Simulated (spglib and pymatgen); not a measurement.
Space group I4/mcm (No. 140); a = b = 8.0785 Å, c = 15.8432 Å, α = β = γ = 90.00°

```tsv
atom	site	symmetry	x	y	z
Sr	16l	..m	0.3196	0.1804	0.1408
Sr	4c	4/m..	0.0000	0.0000	0.0000
Si	8h	m.2m	0.1070	0.3930	0.0000
Si	4a	422	0.0000	0.0000	0.2500
```

**Question.** Expand the sites to the full conventional cell.

**Answer.** 32 atoms, in fractional coordinates:

| atom | x | y | z |
|---|---|---|---|
| Sr | 0.1804 | 0.3196 | 0.3592 |
| Sr | 0.1804 | 0.3196 | 0.6408 |
| Sr | 0.1804 | 0.6804 | 0.1408 |
| Sr | 0.1804 | 0.6804 | 0.8592 |
| Sr | 0.3196 | 0.1804 | 0.1408 |
| Sr | 0.3196 | 0.1804 | 0.8592 |
| Sr | 0.3196 | 0.8196 | 0.3592 |
| Sr | 0.3196 | 0.8196 | 0.6408 |
| Sr | 0.6804 | 0.1804 | 0.3592 |
| Sr | 0.6804 | 0.1804 | 0.6408 |
| Sr | 0.6804 | 0.8196 | 0.1408 |
| Sr | 0.6804 | 0.8196 | 0.8592 |
| Sr | 0.8196 | 0.3196 | 0.1408 |
| Sr | 0.8196 | 0.3196 | 0.8592 |
| Sr | 0.8196 | 0.6804 | 0.3592 |
| Sr | 0.8196 | 0.6804 | 0.6408 |
| Sr | 0.0000 | 0.0000 | 0.0000 |
| Sr | 0.0000 | 0.0000 | 0.5000 |
| Sr | 0.5000 | 0.5000 | 0.0000 |
| Sr | 0.5000 | 0.5000 | 0.5000 |
| Si | 0.1070 | 0.3930 | 0.0000 |
| Si | 0.1070 | 0.6070 | 0.5000 |
| Si | 0.3930 | 0.1070 | 0.5000 |
| Si | 0.3930 | 0.8930 | 0.0000 |
| Si | 0.6070 | 0.1070 | 0.0000 |
| Si | 0.6070 | 0.8930 | 0.5000 |
| Si | 0.8930 | 0.3930 | 0.5000 |
| Si | 0.8930 | 0.6070 | 0.0000 |
| Si | 0.0000 | 0.0000 | 0.2500 |
| Si | 0.0000 | 0.0000 | 0.7500 |
| Si | 0.5000 | 0.5000 | 0.2500 |
| Si | 0.5000 | 0.5000 | 0.7500 |

Structure: Materials Project mp-746, relaxed with DFT. (spglib and pymatgen; tolerance 0.01 Å.)
